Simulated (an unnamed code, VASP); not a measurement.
# AlZnNO (ZnO/AlN(10-10) interface): VASP beside the unnamed code, part 2 of 2

Wanted: the spread between two codes on one cell, functional and k mesh. Of the first pair: The structure shown is the start of the unnamed-code relaxation below; VASP solves that cell, so the two are compared at the walk's first step.

VASP 6.6.1 and the unnamed code.

So far. Step 3 (VASP: single point, PBE, start cell, pair 1): The run ends at a pressure of 4.26 GPa, with forces up to 1.6 eV/Å.

### 6. VASP: single point, PBE, cell relaxed in part, pair 2

Level of this step: PBE; plane waves and PAW (Zn, O, Al, N) (VASP).

The same cell, functional, mesh and smearing now go to VASP, with its own data sets.

Contents of INCAR:

```
SYSTEM = AlZnNO
PREC = Accurate
ENCUT = 600
EDIFF = 1E-06
NELM = 120
ISMEAR = -1
SIGMA = 0.01
LREAL = Auto
ALGO = Normal
GGA = PE
NBANDS = 160
LORBIT = 11
LWAVE = .FALSE.
LCHARG = .FALSE.
ISIF = 2
LASPH = .TRUE.
GGA_COMPAT = .FALSE.
EFERMI = MIDGAP
KPAR = 4
```

Contents of POSCAR:

```
AlZnNO
1.0
    3.1120000000      0.0000000000      0.0000000000
    0.0000000000      4.9820000000      0.0000000000
    0.0000000000      0.0000000000     28.6061812766
Zn O Al N
10 10 10 10
Direct
    0.0000000000      0.9890550598      0.9975186956
    0.5000000000      0.5025864188      0.0362221669
    0.5000000000      0.0017243773      0.1044714726
    0.0000000000      0.5026592322      0.1416006368
    0.0000000000      0.0025644307      0.2097962628
    0.5000000000      0.5025644307      0.2469878678
    0.5000000000      0.0026592322      0.3151834938
    0.0000000000      0.5017243772      0.3523126580
    0.0000000000      0.0025864187      0.4205619637
    0.5000000000      0.4890550598      0.4592654350
    0.0000000000      0.3994377696      0.9959424899
    0.5000000000      0.9014688166      0.0383946409
    0.5000000000      0.4012266335      0.1025229504
    0.0000000000      0.9011901108      0.1433530145
    0.0000000000      0.4013466620      0.2081448612
    0.5000000000      0.9013466620      0.2486392693
    0.5000000000      0.4011901108      0.3134311160
    0.0000000000      0.9012266336      0.3542611802
    0.0000000000      0.4014688166      0.4183894897
    0.5000000000      0.8994377696      0.4608416406
    0.5000000000      0.9952313524      0.5228274700
    0.0000000000      0.4901480355      0.5544248654
    0.0000000000      0.9906386202      0.6171487563
    0.5000000000      0.4898870074      0.6494061625
    0.5000000000      0.9902023628      0.7122994965
    0.0000000000      0.4902023628      0.7444846341
    0.0000000000      0.9898870074      0.8073779681
    0.5000000000      0.4906386202      0.8396353742
    0.5000000000      0.9901480355      0.9023592652
    0.0000000000      0.4952313524      0.9339566605
    0.5000000000      0.3699730919      0.5244371080
    0.0000000000      0.8720114680      0.5534510378
    0.0000000000      0.3729069122      0.6177484707
    0.5000000000      0.8728399928      0.6489867830
    0.5000000000      0.3729016457      0.7126212490
    0.0000000000      0.8729016457      0.7441628816
    0.0000000000      0.3728399928      0.8077973476
    0.5000000000      0.8729069122      0.8390356599
    0.5000000000      0.3720114680      0.9033330928
    0.0000000000      0.8699730919      0.9323470226
```

Contents of KPOINTS:

```
Automatic mesh
0
Gamma
10 6 1
0 0 0
```

Potentials, in the order of the species: Zn, O, Al and N (PBE family, release 64).

Command:

```bash
> mpirun -np 4 vasp_std
```

The program printed:

```text
[... set-up lines as in an earlier step ...]
 entering main loop
       N       E                     dE             d eps       ncg     rms          rms(c)
DAV:   1     0.336271651681E+04    0.33627E+04   -0.12244E+05  7680   0.220E+03
DAV:   2     0.527599538057E+03   -0.28351E+04   -0.26739E+04  7680   0.590E+02
DAV:   3    -0.193601683155E+03   -0.72120E+03   -0.68074E+03  8192   0.250E+02
DAV:   4    -0.276370578755E+03   -0.82769E+02   -0.81639E+02  8928   0.908E+01
[...]
DAV:  16    -0.237725807673E+03    0.22491E-05   -0.34820E-04 10328   0.702E-02    0.173E-02
DAV:  17    -0.237725811494E+03   -0.38209E-05   -0.34576E-05  8680   0.349E-02    0.151E-02
DAV:  18    -0.237725811963E+03   -0.46836E-06   -0.48576E-06  8536   0.360E-02
   1 F= -.23772581E+03 E0= -.23772581E+03  d E =0.000000E+00
```

From OUTCAR (step 6):

```text
  Total       16.8596749     19.5550803      0.8053735      0.0000000      0.0000000      0.0000000
  in kB       60.9055096     70.6426509      2.9094085      0.0000000      0.0000000      0.0000000
  external PRESSURE =      44.8191897 kB  Pullay stress =       0.0000000 kB

 POSITION                                       TOTAL-FORCE (eV/Angst)
 -----------------------------------------------------------------------------------
      0.00000      4.92747     28.53520         0.000000     -0.000322     -0.011414
      1.55600      2.50389      1.03618         0.000000     -0.020417     -0.003988
      1.55600      0.00859      2.98853         0.000000     -0.010018     -0.004776
      0.00000      2.50425      4.05065         0.000000     -0.013627      0.007824
      0.00000      0.01278      6.00147         0.000000     -0.011635     -0.009620
      1.55600      2.50378      7.06538         0.000000     -0.011635      0.009620
      1.55600      0.01325      9.01620         0.000000     -0.013627     -0.007824
      0.00000      2.49959     10.07832         0.000000     -0.010018      0.004776
      0.00000      0.01289     12.03067         0.000000     -0.020417      0.003988
      1.55600      2.43647     13.13783         0.000000     -0.000322      0.011414
      0.00000      1.99000     28.49011         0.000000      0.012504     -0.062434
      1.55600      4.49112      1.09832         0.000000      0.025299      0.001203
      1.55600      1.99891      2.93279         0.000000      0.007522     -0.009674
      0.00000      4.48973      4.10078         0.000000      0.013011      0.013170
[...]
-----------------------------------------------------------------------------------
    total drift:                                0.000000     -0.014513      0.000217

  FREE ENERGIE OF THE ION-ELECTRON SYSTEM (eV)
  ---------------------------------------------------
  free  energy   TOTEN  =      -237.7258119626 eV

  energy  without entropy=     -237.7258119626  energy(sigma->0) =     -237.72581196

[... 1 part as in an earlier step ...]

[... 2 further parts left out ...]
[key lines of the parts left out:]
E-fermi :   4.2650
```

The run ends at a pressure of 4.48 GPa, with forces up to 0.064 eV/Å.

### 7. Differences

What differs besides the data sets and the points named for the pairs above, as far as they apply: the cutoff is 420 eV in the unnamed code and 600 eV in VASP (PREC = Accurate, projectors in real space). Total energies have different zeros and are not compared.

Compared:

| quantity | unnamed code | VASP | difference |
| --- | --- | --- | --- |
| pressure (GPa) | 4.23 | 4.48 | -0.25 |
| gap on the k mesh (eV) | 1.147 | 1.146 | +0.001 |

The largest component of a force difference here is 63 meV/Å. A gap on the mesh is an upper bound, since the band edges may lie between its points.

### 8. Summary of results

```json
{"r.m.s. force difference (single point, PBE, start cell, pair 1)": "5.7 % of the r.m.s. force", "r.m.s. force difference (single point, PBE, cell relaxed in part, pair 2)": "13 meV/Å"}
```

**Reading.** The r.m.s. force difference is 5.7 % of the r.m.s. force (single point, PBE, start cell, pair 1), beyond the 3 % picked in this series as the mark of a large difference. What causes the difference of the single point, PBE, start cell, pair 1 pair stays open here. What causes the difference of the single point, PBE, cell relaxed in part, pair 2 pair stays open here. How closely two codes agree says nothing of how well the functional describes the real material.

[Lines on the potential files, build, host, timing and source positions are cut from VASP's logs without a mark.]

[Logs are printed without paths, hosts, clocks, repeated set-up lines and the standing remarks that a program may print on its own settings, such as how far it seeks lower states.]

[Hosts, paths, dates, database ids (printed as entryN), source tags and the programs' standing remarks are cut or masked in the printed files.]

[VASP runs that did not converge can be left out without a line of their own.]
